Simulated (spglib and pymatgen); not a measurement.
**Nd(MnGe)6 structure problem**

```cif
data_Ge6Mn6Nd
_chemical_formula_sum 'Nd1 Mn6 Ge6'
_space_group_name_H-M_alt 'P6/mmm'
_space_group_IT_number 191
_space_group_name_Hall '-P 6 2'
_cell_length_a 5.22704
_cell_length_b 5.22704
_cell_length_c 8.17796
_cell_angle_alpha 90.000
_cell_angle_beta 90.000
_cell_angle_gamma 120.000
loop_
_atom_site_label
_atom_site_type_symbol
_atom_site_symmetry_multiplicity
_atom_site_Wyckoff_symbol
_atom_site_fract_x
_atom_site_fract_y
_atom_site_fract_z
_atom_site_occupancy
Nd1 Nd 1 a 0.00000 0.00000 0.00000 1
Mn1 Mn 6 i 0.50000 0.50000 0.25228 1
Ge1 Ge 2 c 0.33333 0.66667 0.00000 1
Ge2 Ge 2 d 0.33333 0.66667 0.50000 1
Ge3 Ge 2 e 0.00000 0.00000 0.34756 1
```

**Question.** List the strongest reflections for neutron radiation (λ = 1.5401 Å).

**Answer.** Simulated powder pattern, neutron, λ = 1.5401 Å (kinematic, ideal powder, no thermal factors, coherent scattering alone; the 30 strongest lines at most, above 1 %, up to 2θ = 90°):

```csv
2θ (°),I/Imax (%),hkl
19.59,16,(1 0 -1 0)
21.71,63,(0002)
29.40,30,(1 0 -1 2)
32.82,4.4,(0003)
34.27,100,(1 1 -2 0)
38.51,22,(1 0 -1 3)
39.78,4.0,(2 0 -2 0)
40.94,26,(1 1 -2 2)
48.18,15,(1 1 -2 3)
48.82,5.0,(1 0 -1 4)
52.49,12,(2 0 -2 3)
53.50,5.1,(2 1 -3 0)
57.14,25,(1 1 -2 4)
58.40,18,(2 1 -3 2)
61.00,34,(2 0 -2 4)
61.37,37,(3 0 -3 0)
64.20,19,(2 1 -3 3)
65.91,12,(3 0 -3 2)
68.80,15,(0006)
71.37,8.2,(3 0 -3 3)
71.87,5.5,(2 1 -3 4)
72.21,8.5,(2 2 -4 0)
75.66,3.1,(3 1 -4 0)
76.43,44,(2 2 -4 2)
78.73,16,(3 0 -3 4)
79.16,28,(1 1 -2 6)
79.82,12,(3 1 -4 2)
81.61,6.3,(2 2 -4 3)
82.52,9.4,(2 0 -2 6)
84.95,14,(3 1 -4 3)
```

The structure is the DFT-relaxed one (GGA, GGA+U or r2SCAN) of Materials Project entry mp-1104674. Worked out with spglib and pymatgen to 0.01 Å.
